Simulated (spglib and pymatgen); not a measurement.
## Nb6Tl2VCl18: a form to analyse

Space group R-3, hexagonal axes (No. 148); a = 9.2931 Å, b = 9.2931 Å, c = 25.5490 Å, α = 90.00°, β = 90.00°, γ = 120.00°

```csv
atom,site,symmetry,x,y,z
Nb,18f,1,0.2015,0.0446,0.4530
V,3a,-3.,0.0000,0.0000,0.0000
Tl,6c,3.,0.0000,0.0000,0.2780
Cl,18f,1,0.1972,0.2457,0.1676
Cl,18f,1,0.0978,0.6153,0.0559
Cl,18f,1,0.2369,0.0266,0.0575
```

Q: List the strongest reflections for neutron radiation (λ = 1.5401 Å).

A: Simulated powder pattern, neutron, λ = 1.5401 Å (kinematic, ideal powder, no thermal factors, coherent scattering alone; the 30 strongest lines at most, above 1 %, up to 2θ = 90°):

```tsv
2θ (°)	d (Å)	I/Imax (%)	hkl
11.51	7.676	8.0	(1 0 -1 1)
29.54	3.021	11	(3 -1 -2 1)+(2 1 -3 1)
30.17	2.959	16	(1 2 -3 2)+(3 -2 -1 2)
31.48	2.839	25	(0009)
32.57	2.746	46	(3 -1 -2 4)+(2 1 -3 4)
34.27	2.614	100	(1 2 -3 5)+(3 -2 -1 5)
38.48	2.337	16	(3 -1 -2 7)+(2 1 -3 7)
39.66	2.270	5.3	(3 0 -3 6)+(0 3 -3 6)
40.93	2.203	30	(1 2 -3 8)+(3 -2 -1 8)
46.36	1.956	12	(3 -1 -2 10)+(2 1 -3 10)
52.01	1.756	60	(4 1 -5 0)+(1 4 -5 0)
55.61	1.651	48	(3 -1 -2 13)+(2 1 -3 13)
58.95	1.565	19	(1 2 -3 14)+(3 -2 -1 14)
60.95	1.518	7.1	(6 -4 -2 1)+(2 4 -6 1)
62.07	1.494	50	(5 -4 -1 9)+(4 1 -5 9)
62.73	1.480	16	(2 4 -6 4)+(6 -4 -2 4)
63.77	1.458	27	(6 -2 -4 5)+(4 2 -6 5)
65.71	1.419	14	(0 0 0 18)
68.22	1.373	11	(6 -2 -4 8)+(4 2 -6 8)
72.20	1.307	5.7	(2 4 -6 10)+(6 -4 -2 10)
77.26	1.233	6.7	(7 -2 -5 6)+(2 5 -7 6)
79.61	1.203	26	(2 4 -6 13)+(6 -4 -2 13)
81.66	1.178	7.0	(1 2 -3 20)+(3 -2 -1 20)
82.46	1.168	14	(6 -2 -4 14)+(4 2 -6 14)
84.20	1.149	8.3	(8 -5 -3 1)+(7 0 -7 1)
85.77	1.132	25	(8 -5 -3 4)+(7 0 -7 4)
86.71	1.122	34	(5 3 -8 5)+(0 7 -7 5)
88.46	1.104	52	(4 1 -5 18)+(5 -4 -1 18)
88.61	1.102	5.7	(7 -5 -2 12)+(2 5 -7 12)
89.21	1.097	5.5	(8 -5 -3 7)+(7 0 -7 7)
```

Coordinates from mp-568478 of the Materials Project (computed, not measured). (spglib and pymatgen; tolerance 0.01 Å.)
